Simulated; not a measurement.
Output of an unnamed-code run (abridged):

```
WARN dft: RAYON_NUM_THREADS=1 ignored (pool sized by the plan → 1); use --threads N
Pseudopotentials: kind: paw
Pseudopotential: Cr, paw, valence charge 14
Pseudopotential: B, paw, valence charge 3
Crystal: 5 atoms, lattice volume = 36.817 Å³
Basis set: ecut = 420 eV, 731 PW (Γ)
Bands: 18, of which v1, the nominal top of the filled ones, is band 13 counted from 1 (12 counted from 0)
Symmetry: 1 space group operations
Space group: P1 (ITA 1), of the structure as read, at distance tolerance 3.3e-5 Å
k-points: 244 of 486 (time reversal used)
PAW frozen core: Cr, regenerated for the run's functional, and the local potential with it
PAW frozen core: B, regenerated for the run's functional, and the local potential with it
Initial density: superposition of atomic densities (chi_scale 0.1, normalization cell, long waves kept (reshape's long-wave potential 0.00 eV rms))
Initial wavefunctions: pseudopotential atomic-orbital guess
Eigensolver: davidson
Functional: x = slater, c = lda
SCF iter   1: F=—  HF=-3928.579730 eV  |F-HF|=—  |Δ(HF+E_count)|=         —  Δρ=2.70e-1  dr2=3.27e1  ethr=3.10e-3  ⟨swp⟩=5.7  Hψ=19807  notcnv=0
all-band conjugate gradients solve this SCF's bands
preconditioner: auto → Kerker (q_TF=auto, 2.575 Å⁻¹)
SCF iter   2: F=—  HF=-3924.389296 eV  |F-HF|=—  |Δ(HF+E_count)|=    4.19e0  Δρ=1.12e-1  dr2=6.11e0  ethr=3.10e-3  ⟨swp⟩=3.0  Hψ=11744  notcnv=0  defer=1
SCF iter   3: F=—  HF=-3923.431315 eV  |F-HF|=—  |Δ(HF+E_count)|=   9.58e-1  Δρ=2.87e-2  dr2=2.91e-1  ethr=3.10e-3  ⟨swp⟩=2.7  Hψ=9675  notcnv=0  defer=1
SCF iter   4: F=—  HF=-3923.401559 eV  |F-HF|=—  |Δ(HF+E_count)|=   2.98e-2  Δρ=1.94e-2  dr2=1.53e-1  ethr=1.12e-3  ⟨swp⟩=3.1  Hψ=10121  notcnv=0  defer=1
SCF iter   5: F=—  HF=-3923.380969 eV  |F-HF|=—  |Δ(HF+E_count)|=   2.06e-2  Δρ=3.00e-3  dr2=4.14e-3  ethr=5.90e-4  ⟨swp⟩=2.0  Hψ=5979  notcnv=0  defer=1
SCF iter   6: F=—  HF=-3923.379888 eV  |F-HF|=—  |Δ(HF+E_count)|=   1.08e-3  Δρ=2.33e-3  dr2=2.57e-3  ethr=1.59e-5  ⟨swp⟩=2.7  Hψ=6740  notcnv=0  defer=1
SCF iter   7: F=—  HF=-3923.379437 eV  |F-HF|=—  |Δ(HF+E_count)|=   4.52e-4  Δρ=5.66e-4  dr2=1.53e-4  ethr=9.89e-6  ⟨swp⟩=1.2  Hψ=4566  notcnv=0  defer=1
SCF iter   8: F=—  HF=-3923.379398 eV  |F-HF|=—  |Δ(HF+E_count)|=   3.84e-5  Δρ=8.34e-5  dr2=3.20e-6  ethr=5.87e-7  ⟨swp⟩=2.1  Hψ=5435  notcnv=0  defer=1
SCF iter   9: F=—  HF=-3923.379403 eV  |F-HF|=—  |Δ(HF+E_count)|=   4.42e-6  Δρ=8.05e-5  dr2=2.75e-6  ethr=1.23e-8  ⟨swp⟩=2.0  Hψ=6601  notcnv=0  defer=1
SCF iter  10: F=—  HF=-3923.379402 eV  |F-HF|=—  |Δ(HF+E_count)|=   3.01e-7  Δρ=2.10e-5  dr2=1.71e-7  ethr=1.06e-8  ⟨swp⟩=1.0  Hψ=4396  notcnv=0  defer=1
SCF iter  11: F=-3923.379402 eV  HF=-3923.379402 eV  |F-HF|=6.83e-10  |Δ(HF+E_count)|=   1.89e-8  Δρ=1.62e-6  dr2=9.06e-10  ethr=3.85e-10  ⟨swp⟩=5.0  Hψ=16177  notcnv=0
SCF 1 converged in 11 iterations: F = -3923.379402 eV  dr2 = 9.06e-10
SCF converged after 11 iterations
Free energy (F): -3923.379402 eV
Harris-Foulkes:  -3923.379402 eV  (|F-HF|=6.83e-10)
Internal energy: -3923.361943 eV  (E = F + TS)
E sigma→0 (E₀):  -3923.370673 eV
Entropy (-TS):   -0.017459 eV (-3.492 meV/atom)
Fermi energy:    13.537519 eV
--- Per-component energies (eV) ---
  E_band       = -144.865495
  E_kinetic    = 508.163037
  E_local      = -1709.031681  (includes V_loc(G=0)·N_el)
  E_nonlocal   = 79.795320
  E_hartree    = 782.210991
  E_xc         = -249.259532
  E_vxc        = -305.964270  (∫ρ·V_xc dr)
  E_paw        = -1452.791582  (= ΣΔE_a)
  E_vpaw       = -282.249646  (= ΣTr[D̂ρ^β])
  E_aug_tail   = 0.000918  (compensation charges beyond the density's cutoff)
  E_ewald      = -1882.997875
  E_core_change = 0.548462  (= ΣΔE_core)
  E_smearing   = -0.017459  (= −TS)
  E_closure    = 0.000000  (closes the sum)
  Σ components = -3923.379402   (vs F -3923.379402, Δ=0.00e0)
--- Forces (eV/Å), atoms counted from 1 ---
  atom   1  Cr     0.91927255     0.25577925     0.15876078
  atom   2  B      0.19553436     2.16179829     1.83023443
  atom   3  B     -0.85101081    -1.18287726    -1.58714818
  atom   4  B     -0.22832188    -1.99422461     1.68445073
  atom   5  B     -0.03547560     0.75952640    -2.08629761
  max |Σ_I F_I| component: 2.06e-6 eV/Å
--- Stress (GPa, compression-positive) ---
       -7.748453      -0.264432       0.289928
       -0.264432       2.401878       1.105369
        0.289928       1.105369      -6.413641
  P = ⅓ Tr σ = -3.9201 GPa (-39.201 kbar)
  The stress holds the Pulay correction. Without it, at fixed plane waves, as pw.x and ABINIT print it: P = -4.1278 GPa
--- Band table (eV; the first three rows and the last of 244) ---
  k-point 0: bands = ["-57.4372", "-29.3015", "-29.1609", "-29.0663", "-0.9171", "5.3681", "7.7494", "8.4063", "8.8636", "9.3533", "10.8222", "11.3115", "12.5640", "16.6895", "17.0065", "17.4235", "17.5736", "18.3425"]
  k-point 1: bands = ["-57.4351", "-29.2998", "-29.1599", "-29.0869", "-0.6639", "5.2885", "7.8255", "8.1526", "8.9716", "9.7982", "10.3830", "11.0681", "12.3972", "15.9299", "16.6897", "16.9489", "17.7347", "18.4393"]
  k-point 2: bands = ["-57.4297", "-29.2957", "-29.1662", "-29.1301", "0.0751", "5.2229", "7.0833", "8.9642", "9.1749", "9.4507", "9.7811", "10.3505", "12.3616", "14.9539", "16.0569", "16.5768", "17.3155", "19.4743"]
  k-point 243: bands = ["-57.4234", "-29.2938", "-29.2170", "-29.1377", "2.3769", "4.4176", "5.4304", "7.2306", "8.5071", "8.9305", "10.8628", "11.7613", "12.9889", "13.8865", "14.7996", "16.2106", "16.8115", "20.1337"]
```

The structure:

```
CELL_PARAMETERS angstrom
     -1.42485     2.36627     2.72992
      1.42485    -2.36627     2.72992
      1.42485     2.36627    -2.72992
ATOMIC_POSITIONS crystal
  Cr 0.99100 0.96904 0.96586
  B  0.50840 0.33243 0.17681
  B  0.48252 0.68984 0.84187
  B  0.15148 0.33694 0.82412
  B  0.86660 0.67175 0.19134
```

Question: Write an input that gives this output.

Answer: Other spellings and defaults could give the same log, and not every line can be read from it. The input that was run (DFT, LDA (PW92), plane waves, PAW files made with PBE):

Input for the unnamed code:
```yaml
crystal:
  lattice:
    - [-1.424855, 2.366270, 2.729920]
    - [1.424855, -2.366270, 2.729920]
    - [1.424855, 2.366270, -2.729920]
  atoms:
    - { symbol: Cr, position: [-0.008999, -0.030965, -0.034136] }
    - { symbol: B, position: [0.508397, 0.332434, 0.176809] }
    - { symbol: B, position: [0.482523, 0.689844, 0.841872] }
    - { symbol: B, position: [0.151476, 0.336936, 0.824116] }
    - { symbol: B, position: [0.866603, 0.671750, 0.191339] }
basis:
  ecutwfc: 420.0
kpoints:
  mp_grid: { grid: [6, 9, 9] }
hamiltonian:
  xc: lda
  pseudopotentials: { paw: { folder: ./paw }, kind: paw }
scf:
  occupations: { method: fermi_dirac, width: 0.1 }
output:
  forces: true
  eigenvalues: true
  stress: true
```

The starting cell comes from a database of computed structures (which also holds hypothetical and non-ambient phases and stackings), without a prior relaxation at this level. Its atoms were displaced at random from the sites of space group no. 71. Spin polarisation is off. With a pressure of about -4 GPa the cell is away from its equilibrium volume at this level. Forces in this geometry exceed 1 eV/Å. The unnamed code's pressure includes its estimate of the finite-basis (Pulay) stress.

The unnamed code is a first-principles code.
